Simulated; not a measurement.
Output of an unnamed-code run (abridged):

```
WARN basis.ecutwfc = 420 eV, the default
WARN dft: RAYON_NUM_THREADS=1 ignored (pool sized by the plan → 1); use --threads N
Pseudopotentials: kind: paw
Pseudopotential: Cs, paw, valence charge 9
Pseudopotential: Rb, paw, valence charge 9
Pseudopotential: Cu, paw, valence charge 19
Pseudopotential: F, paw, valence charge 7
Crystal: 10 atoms, lattice volume = 200.120 Å³
Basis set: ecut = 420 eV, 3839 PW (Γ), exchange–correlation on 90×90×90 points (8 copies of the dense FFT grid, shifted against one another)
Bands: 55, of which v1, the nominal top of the filled ones, is band 44 counted from 1 (43 counted from 0)
Symmetry: 48 space group operations
Space group: Fm-3m (ITA 225), of the structure as read, at distance tolerance 5.8e-5 Å
Magnetic group: BNS 225.116 (UNI 1618), of the structure as read, at distance tolerance 5.8e-5 Å
k-points: 8 of 64
PAW frozen core: Cs, regenerated for the run's functional, and the local potential with it
PAW frozen core: Rb, regenerated for the run's functional, and the local potential with it
PAW frozen core: Cu, regenerated for the run's functional, and the local potential with it
PAW frozen core: F, regenerated for the run's functional, and the local potential with it
Initial density: superposition of atomic densities (chi_scale 0.1, normalization cell, long waves kept (reshape's long-wave potential 0.02 eV rms))
Starting moments: Σ|m| = 1 μB on 1 of 10 sites
Initial wavefunctions: pseudopotential atomic-orbital guess
Eigensolver: davidson
Functional: x = pbesol(κ = 0.804, μ = 0.12345679012345678), c = pbesol(β = 0.046)
SCF iter   1: F=—  HF=-25798.846439 eV  |F-HF|=—  |Δ(HF+E_count)|=         —  Δρ=1.09e-1 (↑7.79e-2 ↓1.09e-1)  dr2=5.77e1  dr2_m=1.04e0  M=1.297 μB ∫|m|=1.306 μB  β_m=0.30  ethr=3.10e-3  ⟨swp⟩=8.4  Hψ=3858  notcnv=0  defer=4
all-band conjugate gradients solve this SCF's bands
preconditioner: auto → Kerker (q_TF=auto, 2.379 Å⁻¹)
spin=Collinear: Kerker preconditioning applied to the charge; magnetization (m = ρ↑ − ρ↓) channel mixes plain (no charge-response kernel on spin).
SCF iter   2: F=—  HF=-25789.114763 eV  |F-HF|=—  |Δ(HF+E_count)|=    9.73e0  Δρ=5.46e-2 (↑1.81e-2 ↓5.46e-2)  dr2=1.20e1  dr2_m=1.27e0  M=2.000 μB ∫|m|=2.018 μB  β_m=1.00  ethr=3.10e-3  ⟨swp⟩=3.6  Hψ=2307  notcnv=0  defer=48
preconditioner: auto → Resta (q_TF=auto, 2.379 Å⁻¹)
   [... lines left out ...]
SCF iter  15: F=—  HF=-25786.152309 eV  |F-HF|=—  |Δ(HF+E_count)|=   3.08e-5  Δρ=3.08e-5 (↑3.08e-5 ↓2.92e-5)  dr2=1.09e-7  dr2_m=1.58e-6  M=2.000 μB ∫|m|=2.127 μB  β_m=0.73  ethr=4.09e-9  ⟨swp⟩=2.7  Hψ=1691  notcnv=0  defer=60
SCF iter  16: F=—  HF=-25786.152279 eV  |F-HF|=—  |Δ(HF+E_count)|=   3.04e-5  Δρ=1.57e-5 (↑9.75e-6 ↓1.57e-5)  dr2=2.83e-7  dr2_m=2.15e-7  M=2.000 μB ∫|m|=2.127 μB  β_m=0.86  ethr=1.14e-10  ⟨swp⟩=13.3  Hψ=4697  notcnv=0
SCF iter  17: F=—  HF=-25786.152279 eV  |F-HF|=—  |Δ(HF+E_count)|=   1.42e-7  Δρ=1.22e-5 (↑3.07e-6 ↓1.22e-5)  dr2=3.09e-7  dr2_m=4.59e-8  M=2.000 μB ∫|m|=2.127 μB  β_m=0.84  ethr=1.24e-10  ⟨swp⟩=2.1  Hψ=1456  notcnv=0
SCF iter  18: F=-25786.152279 eV  HF=-25786.152279 eV  |F-HF|=3.98e-9  |Δ(HF+E_count)|=   5.26e-8  Δρ=1.68e-6 (↑7.46e-7 ↓1.68e-6)  dr2=5.30e-9  dr2_m=7.06e-10  M=2.000 μB ∫|m|=2.127 μB  ethr=1.14e-10  ⟨swp⟩=1.2  Hψ=2476  notcnv=0
SCF 1 converged in 18 iterations: F = -25786.152279 eV  dr2 = 5.30e-9
SCF converged after 18 iterations
Magnetization: 2.0000 μB (45.0000 up, 43.0000 down)
Absolute magnetization: 2.1246 μB (∫|ρ↑−ρ↓|, with the PAW one-centre terms)
Spin contamination: 0.0020 ħ² per cell (⟨S²⟩ above its minimum at these occupations)
Per-site moments (μB) at R_I (Å): [(-0.00041702073322249784, 1.3630619539177795), (-0.00041702073322236557, 1.3630619539177795), (0.01595617952447133, 1.1132500427565), (1.0944950935551843, 0.8017882197435), (0.14203726409709588, 0.8017882197435), [...]
Free energy (F): -25786.152279 eV
Harris-Foulkes:  -25786.152279 eV  (|F-HF|=3.98e-9)
Internal energy: -25786.152279 eV  (E = F + TS)
E sigma→0 (E₀):  -25786.152279 eV
Fermi energy:    3.425840 eV
--- Per-component energies (eV) ---
  E_band       = -949.992109
  E_kinetic    = 2002.589372
  E_local      = -12621.234762  (includes V_loc(G=0)·N_el)
  E_nonlocal   = 1056.473047
  E_hartree    = 5308.681733
  E_xc         = -1035.357112
  E_vxc        = -1112.091981  (∫ρ·V_xc dr)
  E_paw        = -15306.769568  (= ΣΔE_a)
  E_vpaw       = -893.113303  (= ΣTr[D̂ρ^β])
  E_aug_tail   = 0.012413  (compensation charges beyond the density's cutoff)
  E_ewald      = -5191.420251
  E_core_change = 0.872849  (= ΣΔE_core)
  E_smearing   = -0.000000  (= −TS)
  E_closure    = -0.000000  (closes the sum)
  Σ components = -25786.152279   (vs F -25786.152279, Δ=0.00e0)
--- Forces (eV/Å), atoms counted from 1 ---
  atom   1  Cs     0.00000000    -0.00000000    -0.00000000
  atom   2  Cs    -0.00000000     0.00000000     0.00000000
  atom   3  Rb     0.00000000    -0.00000000    -0.00000000
  atom   4  Cu    -0.00000000     0.00000000     0.00000000
  atom   5  F     -0.27443803     0.00000000    -0.00000000
  atom   6  F      0.27443803    -0.00000000    -0.00000000
  atom   7  F     -0.00000000    -0.27443803     0.00000000
  atom   8  F      0.00000000     0.27443803    -0.00000000
  atom   9  F     -0.00000000    -0.00000000    -0.27443803
  atom  10  F     -0.00000000    -0.00000000     0.27443803
  max |Σ_I F_I| component: 1.11e-16 eV/Å
--- Stress (GPa, compression-positive) ---
       -2.547922       0.000000       0.000000
       -0.000000      -2.547922       0.000000
       -0.000000       0.000000      -2.547922
  P = ⅓ Tr σ = -2.5479 GPa (-25.479 kbar)
  The stress holds the Pulay correction. Without it, at fixed plane waves, as pw.x and ABINIT print it: P = -2.9569 GPa
--- Band table (eV; the first three rows and the last of 16) ---
  k-point 0 ↑: bands = ["-110.2095", "-67.6592", "-67.6592", "-67.6592", "-20.6569", "-17.7589", "-17.3760", "-17.3760", "-17.3760", "-17.2731", "-17.2731", "-15.6353", "-15.6347", "-4.9214", "-4.9214", "-4.9214", "-2.8706", "-2.8706", "-2.8706", [...]
  k-point 1 ↑: bands = ["-110.2095", "-67.6592", "-67.6592", "-67.6592", "-20.6553", "-17.7655", "-17.3708", "-17.3708", "-17.3650", "-17.2789", "-17.2789", "-15.6426", "-15.6405", "-4.9371", "-4.9264", "-4.9264", "-2.7829", "-2.7829", "-2.6870", [...]
  k-point 2 ↑: bands = ["-110.2095", "-67.6592", "-67.6592", "-67.6592", "-20.6538", "-17.7715", "-17.3649", "-17.3649", "-17.3546", "-17.2853", "-17.2853", "-15.6498", "-15.6462", "-4.9534", "-4.9314", "-4.9314", "-2.6037", "-2.6037", "-2.6012", [...]
  k-point 7 ↓: bands = ["-108.7411", "-66.2313", "-66.2313", "-66.2313", "-20.6340", "-17.4947", "-17.1216", "-17.1216", "-17.0918", "-17.0047", "-16.9821", "-15.6504", "-15.6504", "-4.9080", "-4.8687", "-4.8687", "-2.6794", "-2.5670", "-2.5358", [...]
```

The structure:

```
CELL_PARAMETERS angstrom
      0.00000     4.64252     4.64252
      4.64252     0.00000     4.64252
      4.64252     4.64252     0.00000
ATOMIC_POSITIONS crystal
  Cs 0.25000 0.25000 0.25000
  Cs 0.75000 0.75000 0.75000
  Rb 0.50000 0.50000 0.50000
  Cu 0.00000 0.00000 0.00000
  F  0.79066 0.20934 0.20934
  F  0.20934 0.79066 0.79066
  F  0.20934 0.79066 0.20934
  F  0.79066 0.20934 0.79066
  F  0.20934 0.20934 0.79066
  F  0.79066 0.79066 0.20934
```
Moments meant for the start (each program seeds them in its own way; μB, in the order of the atoms Cs Cs Rb Cu F F F F F F): 0.0 0.0 0.0 1.0 0.0 0.0 0.0 0.0 0.0 0.0.

Q: What input produced this log?

A: Other spellings and defaults could give the same log, and not every line can be read from it. The input that was run (DFT, PBEsol, plane waves, default PAW files made with PBE):

Input for the unnamed code:
```yaml
# Cs2RbCuF6
crystal:
  lattice:
    - [0.000000, 4.642517, 4.642517]
    - [4.642517, 0.000000, 4.642517]
    - [4.642517, 4.642517, 0.000000]
  atoms:
    - { symbol: Cs, position: [0.250000, 0.250000, 0.250000] }
    - { symbol: Cs, position: [0.750000, 0.750000, 0.750000] }
    - { symbol: Rb, position: [0.500000, 0.500000, 0.500000] }
    - { symbol: Cu, position: [0.000000, 0.000000, 0.000000], spin: 1.0 }
    - { symbol: F, position: [0.790660, 0.209340, 0.209340] }
    - { symbol: F, position: [0.209340, 0.790660, 0.790660] }
    - { symbol: F, position: [0.209340, 0.790660, 0.209340] }
    - { symbol: F, position: [0.790660, 0.209340, 0.790660] }
    - { symbol: F, position: [0.209340, 0.209340, 0.790660] }
    - { symbol: F, position: [0.790660, 0.790660, 0.209340] }
kpoints:
  mp_grid:
    grid: [4, 4, 4]
hamiltonian:
  xc: pbesol
  pseudopotentials:
    kind: paw
magnetization:
  spin_polarized: true
scf:
  occupations:
    method: gaussian
    width: 0.01 eV
output:
  forces: true
  eigenvalues: true
  stress: true
```

The starting cell comes from a database of computed structures (which also holds hypothetical and non-ambient phases and stackings), without a prior relaxation at this level. Its lattice was rescaled by a random factor within 2.5 % of one. With one magnetic atom in the cell only a parallel order is possible. The unnamed code's pressure includes its estimate of the finite-basis (Pulay) stress.

The unnamed code is a first-principles code.
